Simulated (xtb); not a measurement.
xtb input (GFN2-xTB):

```bash
xtb mol.xyz --gfn 2 --ohess tight --chrg 0 --uhf 0
```
mol.xyz:
```
10

C      1.39403596     0.03513808    -0.05708772
C      0.02037103     0.11928756     0.10253435
C     -1.08027271     0.67783062     0.46715268
C     -1.15740060    -0.53118250    -0.30542590
H      1.79093928    -0.84171625     0.42820206
H      1.70653027    -0.01287089    -1.10856190
H      1.94961163     0.93612113     0.47917327
H     -1.64518286     1.51970512     0.93553156
H     -1.46951585    -1.41437136     0.31505964
H     -1.52491724    -0.49433199    -1.33607784
```

Output:

```
           -------------------------------------------------
          |                Calculation Setup                |
           -------------------------------------------------

           -------------------------------------------------
          |                 G F N 2 - x T B                 |
           -------------------------------------------------

        Reference                      10.1021/acs.jctc.8b01176
      * Hamiltonian:
        H0-scaling (s, p, d)           1.850000    2.230000    2.230000
        zeta-weighting                 0.500000
      * Dispersion:
        s8                             2.700000
        a1                             0.520000
        a2                             5.000000
        s9                             5.000000
      * Repulsion:
        kExp                           1.500000    1.000000
        rExp                           1.000000
      * Coulomb:
        alpha                          2.000000
        third order                    shell-resolved
        anisotropic                    true
        a3                             3.000000
        a5                             4.000000
        cn-shift                       1.200000
        cn-exp                         4.000000
        max-rad                        5.000000

          ...................................................
          :                      SETUP                      :
          :.................................................:
          :  # basis functions                  22          :
          :  # atomic orbitals                  22          :
          :  # shells                           14          :
          :  # electrons                        22          :
          :  max. iterations                   250          :
          :  Hamiltonian                  GFN2-xTB          :
          :  restarted?                      false          :
          :  GBSA solvation                  false          :
          :  PC potential                    false          :
          :  electronic temp.          300.0000000     K    :
          :  accuracy                    1.0000000          :
          :  -> integral cutoff          0.2500000E+02      :
          :  -> integral neglect         0.1000000E-07      :
          :  -> SCF convergence          0.1000000E-05 Eh   :
          :  -> wf. convergence          0.1000000E-03 e    :
          :  Broyden damping             0.4000000          :
          :  net charge                          0          :
          :  unpaired electrons                  0          :
          ...................................................

 iter      E             dE          RMSdq      gap      omega  full diag
   1    -11.7133354 -0.117133E+02  0.370E+00    5.09       0.0  T
   2    -11.7316220 -0.182865E-01  0.233E+00    4.80       1.0  T
   3    -11.7250917  0.653023E-02  0.153E+00    4.81       1.0  T
   4    -11.7379809 -0.128892E-01  0.457E-01    4.71       1.0  T
   5    -11.7386332 -0.652291E-03  0.612E-02    4.71       1.0  T
   6    -11.7386393 -0.610697E-05  0.335E-02    4.72       1.0  T
[...]

 * 8 selected distances

     #   Z          #   Z                                           value/Å
     1   6 C        2   6 C                                       1.4649316 (max)
     2   6 C        3   6 C                                       1.2985988
     1   6 C        5   1 H                                       1.0907194
     1   6 C        6   1 H                                       1.0906414
     1   6 C        7   1 H                                       1.0888124
     3   6 C        8   1 H                                       1.0612830 (min)
     4   6 C        9   1 H                                       1.0858692
     4   6 C       10   1 H                                       1.0858812

 * 2 distinct bonds (by element types)

   Z      Z             #   av. dist./Å        max./Å        min./Å
   1 H    6 C           6     1.0838678     1.0907194     1.0612830
   6 C    6 C           2     1.3817652     1.4649316     1.2985988

           -------------------------------------------------
          |               Frequency Printout                |
           -------------------------------------------------
 projected vibrational frequencies (cm⁻¹)
eigval :       -0.00    -0.00    -0.00    -0.00    -0.00     0.00
eigval :      107.76   305.32   313.72   668.98   733.98   924.94
eigval :      974.32  1011.51  1023.72  1040.40  1073.48  1095.71
eigval :     1219.48  1389.75  1461.48  1467.13  1499.72  1900.29
eigval :     2984.76  2989.51  3001.83  3009.07  3019.91  3238.99
 reduced masses (amu)
   1:  9.27   2: 10.14   3:  8.35   4: 10.69   5:  9.54   6:  9.52   7:  1.93   8:  8.52
   9:  8.30  10:  3.33  11:  9.46  12:  2.90  13:  2.20  14:  5.07  15:  3.31  16:  4.40
  17:  4.33  18:  9.71  19: 10.61  20:  3.27  21:  1.57  22:  1.56  23:  2.14  24: 11.44
  25:  2.07  26:  1.95  27:  1.51  28:  1.41  29:  1.68  30:  2.09
 IR intensities (km·mol⁻¹)
   1:  0.36   2:  0.27   3:  0.11   4:  0.02   5:  0.25   6:  0.10   7:  0.51   8:  1.39
   9:  0.24  10: 16.95  11:  0.02  12:  2.78  13:  6.02  14:  1.25  15:  7.54  16: 22.01
  17:  1.43  18: 21.22  19:  7.95  20:  3.55  21:  4.73  22:  7.95  23:  7.77  24: 25.51
  25: 51.41  26: 51.06  27: 22.75  28: 71.36  29: 38.11  30:  9.93
 Raman intensities (Ä⁴*amu⁻¹)
   1:  0.00   2:  0.00   3:  0.00   4:  0.00   5:  0.00   6:  0.00   7:  0.00   8:  0.00
   9:  0.00  10:  0.00  11:  0.00  12:  0.00  13:  0.00  14:  0.00  15:  0.00  16:  0.00
  17:  0.00  18:  0.00  19:  0.00  20:  0.00  21:  0.00  22:  0.00  23:  0.00  24:  0.00
  25:  0.00  26:  0.00  27:  0.00  28:  0.00  29:  0.00  30:  0.00
 output can be read by thermo (or use thermo option).
 writing <g98.out> molden fake output.
 recommended (thermochemical) frequency scaling factor: 1.0
           -------------------------------------------------
          |             Thermodynamic Functions             |
           -------------------------------------------------

cs  symmetry found (for desy threshold:  0.10E+00) used in thermo

          ...................................................
          :                      SETUP                      :
          :.................................................:
          :  # frequencies                          24      :
          :  # imaginary freq.                       0      :
          :  linear?                             false      :
          :  only rotor calc.                    false      :
          :  symmetry                               cs      :
          :  rotational number                       1      :
          :  scaling factor                  1.0000000      :
          :  rotor cutoff                   50.0000000 cm⁻¹ :
          :  imag. cutoff                  -20.0000000 cm⁻¹ :
          :.................................................:

    mode    ω/cm⁻¹     T·S(HO)/kcal·mol⁻¹    T·S(FR)/kcal·mol⁻¹   T·S(vib)
   ------------------------------------------------------------------------
       1    107.76    -0.98651 ( 95.57%)    -0.82836 (  4.43%)    -0.97951
Note: The following floating-point exceptions are signalling: IEEE_UNDERFLOW_FLAG IEEE_DENORMAL
normal termination of xtb
   ------------------------------------------------------------------------

   temp. (K)  partition function   enthalpy   heat capacity  entropy
                                   cal/mol     cal/K/mol   cal/K/mol   J/K/mol
 298.15  VIB   4.67                 1283.832      9.944      7.345
         ROT  0.328E+05              888.752      2.981     23.645
         INT  0.153E+06             2172.585     12.925     30.989
         TR   0.385E+27             1481.254      4.968     37.869
         TOT                        3653.8387    17.8931    68.8583   288.1032

       T/K    H(0)-H(T)+PV         H(T)/Eh          T*S/Eh         G(T)/Eh
   ------------------------------------------------------------------------
    298.15    0.582276E-02    0.888751E-01    0.327168E-01    0.561583E-01
   ------------------------------------------------------------------------

         :::::::::::::::::::::::::::::::::::::::::::::::::::::
         ::                  THERMODYNAMIC                  ::
         :::::::::::::::::::::::::::::::::::::::::::::::::::::
         :: total free energy         -11.466068113457 Eh   ::
         ::.................................................::
         :: total energy              -11.522226428244 Eh   ::
         :: zero point energy           0.083052364376 Eh   ::
         :: G(RRHO) w/o ZPVE           -0.026894049588 Eh   ::
         :: G(RRHO) contrib.            0.056158314788 Eh   ::
         :::::::::::::::::::::::::::::::::::::::::::::::::::::

optimized geometry written to: xtbopt.xyz

           -------------------------------------------------
          | TOTAL ENERGY              -11.522226428244 Eh   |
          | TOTAL ENTHALPY            -11.433351301329 Eh   |
          | TOTAL FREE ENERGY         -11.466068113457 Eh   |
          | GRADIENT NORM               0.000181949514 Eh/α |
          | HOMO-LUMO GAP               4.894367186982 eV   |
           -------------------------------------------------

------------------------------------------------------------------------
------------------------------------------------------------------------
 total:
 SCF:
 ANC optimizer:
 analytical hessian:
```
